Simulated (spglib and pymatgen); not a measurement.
Simulated powder pattern, Cu Kα1, λ = 1.54056 Å (kinematic, ideal powder, no thermal factors, no anomalous dispersion; the 14 strongest lines at most, above 1 %, up to 2θ = 90°):

| 2θ (°) | I/Imax (%) |
|---|---|
| 25.62 | 100 |
| 25.83 | 60 |
| 26.25 | 79 |
| 26.70 | 41 |
| 26.88 | 72 |
| 30.33 | 28 |
| 31.38 | 50 |
| 32.93 | 23 |
| 37.62 | 65 |
| 43.01 | 27 |
| 43.35 | 43 |
| 46.72 | 25 |
| 51.03 | 32 |
| 51.75 | 24 |

Question: Which structure gives this pattern?
A. La(LuS2)3, P2₁/m (No. 11), a = 10.9417 Å, b = 3.9374 Å, c = 11.1757 Å, α = γ = 90.00°, β = 109.04°
B. La3S3N, Pnma (No. 62), a = 12.2403 Å, b = 4.1713 Å, c = 13.2556 Å, α = β = γ = 90.00°
C. Sm3S3N, Pnma (No. 62), a = 12.1763 Å, b = 3.9481 Å, c = 13.0251 Å, α = β = γ = 90.00°
D. La4S3N2, Pnnm (No. 58), a = 6.7065 Å, b = 15.6535 Å, c = 4.0853 Å, α = β = γ = 90.00°

Answer: B, La3S3N, Pnma (No. 62), a = 12.2403 Å, b = 4.1713 Å, c = 13.2556 Å, α = β = γ = 90.00°

Other candidates: La4S3N2, DFT-relaxed, Materials Project mp-556958; Sm3S3N, DFT-relaxed, Materials Project mp-4038; La(LuS2)3, DFT-relaxed, Materials Project mp-1106254.

Coordinates from mp-555129 of the Materials Project (computed, not measured). Worked out with spglib and pymatgen to 0.01 Å.
